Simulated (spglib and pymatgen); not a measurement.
Total pair distribution g(r) of the ideal crystal, all pairs weighted alike, broadened by a Gaussian of σ = 0.08 Å:

(r (Å), g(r)): (1.9, 0.00); (2.0, 0.09); (2.1, 1.07); (2.2, 2.89); (2.3, 1.81); (2.4, 0.29); (2.5, 0.01); (2.6, 0.06); (2.7, 0.70); (2.8, 2.27); (2.9, 2.40); (3.0, 0.87); (3.1, 0.08); (3.2, 0.00); (3.3, 0.00); (3.4, 0.03); (3.5, 0.49); (3.6, 1.79); (3.7, 2.32); (3.8, 1.84); (3.9, 2.12); (4.0, 2.57); (4.1, 1.30); (4.2, 1.36); (4.3, 1.59); (4.4, 0.77); (4.5, 0.79); (4.6, 0.94); (4.7, 0.97); (4.8, 0.86); (4.9, 0.68); (5.0, 0.24); (5.1, 0.03); (5.2, 0.10); (5.3, 0.40); (5.4, 0.40); (5.5, 0.33); (5.6, 0.55); (5.7, 1.03); (5.8, 1.62); (5.9, 1.74); (6.0, 1.63)

To which candidate does the pair distribution belong?
A) AgBi(PSe3)2, R-3, hexagonal axes (No. 148), a = b = 6.7551 Å, c = 43.0223 Å, α = β = 90.00°, γ = 120.00°
B) InAg(PSe3)2, P-31c (No. 163), a = b = 6.5887 Å, c = 14.5109 Å, α = β = 90.00°, γ = 120.00°
C) In2Ag2GeSe6, Cc (No. 9), a = 13.0083 Å, b = 7.6847 Å, c = 12.9466 Å, α = γ = 90.00°, β = 109.41°
D) ErAg(PSe3)2, P-31c (No. 163), a = b = 6.6536 Å, c = 15.2317 Å, α = β = 90.00°, γ = 120.00°

B, InAg(PSe3)2, P-31c (No. 163), a = b = 6.5887 Å, c = 14.5109 Å, α = β = 90.00°, γ = 120.00°

Other candidates: In2Ag2GeSe6, DFT-relaxed, Materials Project mp-505607; AgBi(PSe3)2, DFT-relaxed, Materials Project mp-569126; ErAg(PSe3)2, DFT-relaxed, Materials Project mp-13384.

Coordinates from mp-20902 of the Materials Project (computed, not measured). Analysis: spglib and pymatgen, 0.01 Å.
